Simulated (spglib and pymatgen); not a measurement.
Simulated powder pattern, Cu Kα1, λ = 1.54056 Å (kinematic, ideal powder, no thermal factors, no anomalous dispersion; the 14 strongest lines at most, above 1 %, up to 2θ = 90°):

| 2θ (°) | I/Imax (%) |
|---|---|
| 12.64 | 25 |
| 21.37 | 21 |
| 23.78 | 57 |
| 25.18 | 97 |
| 28.27 | 62 |
| 32.41 | 100 |
| 33.46 | 18 |
| 38.58 | 16 |
| 41.48 | 28 |
| 51.25 | 34 |
| 53.60 | 24 |
| 55.31 | 17 |
| 57.81 | 19 |
| 67.86 | 21 |

Task: Pick the candidate that matches the pattern.
(A) Sm2Fe2Se2O3, I4/mmm (No. 139), a = b = 4.0548 Å, c = 18.7886 Å, α = β = γ = 90.00°
(B) RbFeSe2O7, R-3m, hexagonal axes (No. 166), a = b = 5.5203 Å, c = 41.9697 Å, α = β = 90.00°, γ = 120.00°
(C) RbHSeO4, P1 (No. 1), a = 4.5929 Å, b = 7.4999 Å, c = 10.5220 Å, α = 69.16°, β = 78.05°, γ = 89.46°
(D) RbHSeO4, P2₁2₁2₁ (No. 19), a = 4.5687 Å, b = 7.4775 Å, c = 12.8528 Å, α = β = γ = 90.00°

Result: B, RbFeSe2O7, R-3m, hexagonal axes (No. 166), a = b = 5.5203 Å, c = 41.9697 Å, α = β = 90.00°, γ = 120.00°

Other candidates: Sm2Fe2Se2O3, DFT-relaxed, Materials Project mp-1079176; RbHSeO4, DFT-relaxed, Materials Project mp-696794; RbHSeO4, DFT-relaxed, Materials Project mp-695829.

Structure: Materials Project mp-703253, relaxed with DFT. Analysis: spglib and pymatgen, 0.01 Å.
